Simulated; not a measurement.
The program is run on a (101) slab of InPd (cut from a parent of space group no. 221; 6 atoms in the cell), and the run fails. The aim is a self-consistent single point with DFT, PBE, plane waves, PAW files.

Cell that was meant: a = 3.2208 Å, b = 4.5550 Å, c = 20.6271 Å, α = 90.00°, β = 90.00°, γ = 90.00°.

Part of the input:

Input for the program:
```yaml
kpoints:
  mp_grid: { grid: [10, 7, 1] }
hamiltonian:
  xc: pbe-sol
  pseudopotentials: { paw: { folder: ./paw }, kind: paw }
efield:
  axis: 3
```

Output, abridged:

```
Error: YAML parse error: error: line 16 column 7: hamiltonian.xc: unknown variant `pbe-sol`, expected one of `lda`, `lda-pw`, `pw92`, `pbe`, `pbesol`, `rpbe`, `revpbe`, `blyp`, `pbe0`, `revpbe0`, `b3lyp`, `b3lyp5`, `hse06`, `wpbeh`, `hiss`, `lc_wpbe`, `cam_b3lyp`, `hf`, `r2scan`, `r2scanh`, `r2scan0`, `r2scan50`
  --> <input>:16:7
   |
14 |   mp_grid: { grid: [10, 7, 1] }
15 | hamiltonian:
16 |   xc: pbe-sol
   |       ^ hamiltonian.xc: unknown variant `pbe-sol`, expected one of `lda`, `lda-pw`, `pw92`, `pbe`, `pbesol`, `rpbe`, `revpbe`, `blyp`, `pbe0`, `revpbe0`, [...]
17 |   pseudopotentials: { paw: { folder: ./paw }, kind: paw }
18 | efield:
   |
```

Read the log: what does the program object to, and what is the fix?

The fault is a value that the program does not know. The key takes a closed list of words, and names differ between codes. To fix it, use one of the words that the key accepts. The program stopped before any SCF iteration.

The sound input it was made from differs as follows (other fixes are possible):
```diff
-  xc: pbe-sol
+  xc: pbe
```

With that input, the run converged in 11 iterations: free energy E − TS (on the zero of these files) -37713.9018 eV; Fermi level (on the code's own zero) 2.75 eV; largest force (vector length) 0.880 eV/Å (DFT, PBE, plane waves, PAW files).

On the sound input: the starting cell comes from a database of computed structures (which also holds hypothetical and non-ambient phases and stackings), without a prior relaxation at this level. The slab is cut from that crystal, and its faces are unrelaxed. Its lattice was rescaled in the plane by a random factor within 2.5 % of one. Spin polarisation is off.
